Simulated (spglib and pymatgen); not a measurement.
This cell was written in a non-standard basis with a shifted origin.

```cif
data_CaMoO6Sr2
_chemical_formula_sum 'Ca1 Mo1 O6 Sr2'
_space_group_name_H-M_alt 'P 1'
_space_group_IT_number 1
_cell_length_a 14.46881
_cell_length_b 10.23099
_cell_length_c 5.90686
_cell_angle_alpha 30.000
_cell_angle_beta 35.264
_cell_angle_gamma 19.471
loop_
_space_group_symop_operation_xyz
  'x, y, z'
loop_
_atom_site_label
_atom_site_type_symbol
_atom_site_fract_x
_atom_site_fract_y
_atom_site_fract_z
_atom_site_occupancy
Ca1 Ca 0.51064 0.29962 0.23109 1
Mo1 Mo 0.01064 0.29962 0.23109 1
O1 O 0.24264 0.83562 0.23109 1
O2 O 0.24264 0.29962 0.76709 1
O3 O 0.77864 0.29962 0.69509 1
O4 O 0.77864 0.76362 0.76709 1
O5 O 0.24264 0.83562 0.69509 1
O6 O 0.77864 0.76362 0.23109 1
Sr1 Sr 0.76064 0.29962 0.23109 1
Sr2 Sr 0.26064 0.29962 0.23109 1
```

**Question.** What is the symmetry of this crystal? Give space group, standard cell and sites.

**Answer.** Cubic, point group m-3m, Pearson symbol cF40; the primitive cell holds 10 atoms. Sites, in one of the equivalent choices of origin:

Space group Fm-3m (No. 225); a = b = c = 8.354 Å, α = β = γ = 90.00°

```tsv
atom	site	symmetry	x	y	z
Sr	8c	-43m	0.2500	0.2500	0.2500
Ca	4b	m-3m	0.5000	0.5000	0.5000
Mo	4a	m-3m	0.0000	0.0000	0.0000
O	24e	4m.m	0.0000	0.0000	0.2320
```

The structure is the DFT-relaxed one (GGA, GGA+U or r2SCAN) of Materials Project entry mp-18962. (spglib and pymatgen; tolerance 0.01 Å.)
